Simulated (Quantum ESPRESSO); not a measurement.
## Effort and miss along a sweep of conv_thr: Te2Mo (P1, 3 atoms in the cell)

```
CELL_PARAMETERS angstrom
      3.56023     0.00000     0.00000
     -1.78011     3.08325     0.00000
      0.00000     0.00000    17.52406
ATOMIC_POSITIONS crystal
  Te 0.29672 0.63119 0.90157
  Te 0.37414 0.70359 0.10007
  Mo 0.99580 0.99856 0.99836
```

Method: PBEsol, GBRV 1.5 ultrasoft (PBESOL) pseudopotentials (plane waves; Quantum ESPRESSO).

Base settings: ecutwfc = 40 Ry; ecutrho = 320 Ry; occupations = fixed; potentials = {Te: te_pbesol_v1.uspp.F.UPF, Mo: mo_pbesol_v1.uspp.F.UPF}; K_POINTS = automatic 6 6 1 0 0 0; nbnd = 17; conv_thr = 1e-11 Ry; mixing_beta = 0.7.

Misses are taken against the tightest run, 7.3e-14 Ry, which need not be fully converged itself. The energy is the free energy per atom.

The count of work is k-points × plane waves × bands × iterations; it is no time, and leaves out set-up, grids and terms that scale otherwise. 

The starting cell comes from a database of computed structures (which also holds hypothetical and non-ambient phases and stackings), without a prior relaxation at this level. Its atoms were displaced at random from the sites of space group no. 187. In the base run, forces exceed 1 eV/Å.

| conv_thr | energy less reference (meV/atom) | pressure less reference (GPa) | largest difference in the force on any atom (eV/Å) | count of work / reference |
|---|---|---|---|---|
| 0.0073 Ry | 5.55 | 1.56 | 0.235 | 0.38 |
| 0.00073 Ry | 0.28 | -0.06 | 0.079 | 0.44 |
| 7.3e-05 Ry | 0.02 | -0.11 | 0.006 | 0.50 |
| 7.3e-06 Ry | 0.02 | -0.11 | 0.006 | 0.50 |
| 7.3e-07 Ry | 0.00 | 0.00 | 0.002 | 0.62 |
| 7.3e-08 Ry | 0.00 | 0.00 | 0.001 | 0.69 |
| 7.3e-10 Ry | 0.00 | 0.00 | 0.000 | 0.81 |
| 1e-11 Ry | 0.00 | 0.00 | 0.000 | 0.88 |
| 7.3e-12 Ry | 0.00 | 0.00 | 0.000 | 0.88 |
| 7.3e-14 Ry | 0.00 | 0.00 | 0.000 | 1.0 |

Coarsest setting among those run that, with all tighter ones, holds the energy within 1 meV/atom of the reference: 0.00073 Ry, off by 0.28 meV/atom; it needs 0.44 of the reference's count of work.

The step from 0.0073 Ry to 1e-11 Ry: it takes the miss in the energy from 5.5 to 0.00 meV/atom, for 2.3 times the count of work.
